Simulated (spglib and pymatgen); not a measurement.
Space group P6₃mc (No. 186); a = b = 9.437 Å, c = 6.936 Å, α = β = 90.00°, γ = 120.00°

| atom | site | symmetry | x | y | z |
|---|---|---|---|---|---|
| Pr | 2b | 3m. | 0.6667 | 0.3333 | 0.2867 |
| Pr | 6c | .m. | 0.2018 | 0.4036 | 0.2524 |
| S | 6c | .m. | 0.5322 | 0.0643 | 0.0307 |
| N | 2b | 3m. | 0.3333 | 0.6667 | 0.1317 |
| Cl | 6c | .m. | 0.2626 | 0.1313 | 0.3615 |

Task: Decompose the zone-centre vibrations into irreducible representations and say which are IR or Raman active.

Result: Point group 6mm, 22 atoms in the primitive cell, 66 modes. Γ = 8A1 + 3A2 + 8B1 + 3B2 + 11E1 + 11E2. Acoustic: A1 + E1. IR active: 7A1 + 10E1. Raman active: 7A1 + 10E1 + 11E2. Silent: 3A2 + 8B1 + 3B2. (Labels as in phonopy's character tables, standard setting.)

Structure: Materials Project mp-558143, relaxed with DFT. By spglib and pymatgen, symprec 0.01 Å.
